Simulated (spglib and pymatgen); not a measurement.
This cell was written in a non-standard basis with a shifted origin.

```xyz
8
Lattice="3.1883 4.0837 3.8853 -1.2818 -1.2898 10.5395 4.2731 0.2697 1.5340" Properties=species:S:1:pos:R:3 pbc="T T T"
La     4.2813     1.0848     3.2355
La     2.6890     0.6348     7.7500
Rh     3.9721     1.9784    10.6819
Rh     4.9048     2.5351    14.7283
Sn     4.6009     3.3900     8.6822
Sn    -0.0844    -0.9298     9.0084
Sn     1.4999     1.0899    10.9825
Sn     5.5578     2.4134     6.1885
```

Question: Reduce this cell to its standard setting and name the space group.

Answer: Orthorhombic, point group mmm, Pearson symbol oS16; the primitive cell holds 8 atoms. Sites, in one of the equivalent choices of origin:

Space group Cmcm (No. 63); a = 4.548 Å, b = 18.758 Å, c = 4.610 Å, α = 90.00°, β = 90.00°, γ = 90.00°

```json
[
 {"atom": "La", "site": "4c", "symmetry": "m2m", "x": "0.0000", "y": "0.1125", "z": "0.2500"},
 {"atom": "Sn", "site": "4c", "symmetry": "m2m", "x": "0.0000", "y": "0.4556", "z": "0.2500"},
 {"atom": "Sn", "site": "4c", "symmetry": "m2m", "x": "0.0000", "y": "0.7489", "z": "0.2500"},
 {"atom": "Rh", "site": "4c", "symmetry": "m2m", "x": "0.0000", "y": "0.3209", "z": "0.2500"}
]
```

The structure is the DFT-relaxed one (GGA, GGA+U or r2SCAN) of Materials Project entry mp-1086668. Worked out with spglib and pymatgen to 0.01 Å.
